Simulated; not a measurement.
Breaking a bond: SiB (cation, charge +1), lowest triplet found (which spin is the ground state isn't settled by this scan).

Levels: CASSCF(6,8)/aug-cc-pVDZ.

The active space was taken from AVAS on the full valence shells. The lowest solution found at each distance is kept, so the active orbitals can change their character along the curve. Natural occupation numbers of the active orbitals:

| R / Å | occupations |
|---|---|
| 2.04 | 1.96 1.88 1.00 0.98 0.06 0.05 0.03 0.03 |
| 2.10 | 1.96 1.88 1.00 0.98 0.06 0.06 0.04 0.03 |
| 2.22 | 1.95 1.88 1.00 0.97 0.06 0.06 0.04 0.04 |
| 2.30 | 1.95 1.87 0.99 0.97 0.06 0.05 0.04 0.04 |
| 2.44 | 1.95 1.87 0.99 0.97 0.07 0.05 0.05 0.05 |
| 2.64 | 1.95 1.87 0.99 0.98 0.07 0.05 0.05 0.04 |
| 2.87 | 1.95 1.87 0.99 0.99 0.07 0.06 0.05 0.04 |
| 3.15 | 1.94 1.87 0.99 0.99 0.06 0.06 0.04 0.04 |
| 3.46 | 1.95 1.87 1.00 1.00 0.06 0.06 0.04 0.04 |
| 3.81 | 1.95 1.86 1.00 1.00 0.06 0.06 0.04 0.03 |
| 4.26 | 1.93 1.88 1.00 1.00 0.06 0.06 0.04 0.03 |
| 4.85 | 1.93 1.89 1.00 1.00 0.06 0.06 0.04 0.03 |
| 5.62 | 1.93 1.89 1.00 1.00 0.05 0.05 0.04 0.04 |
| 6.69 | 1.93 1.89 1.00 1.00 0.05 0.05 0.04 0.04 |

The scan ran from 1.41 to 6.69 Å; beyond the distances shown full CI changes its symmetry label.
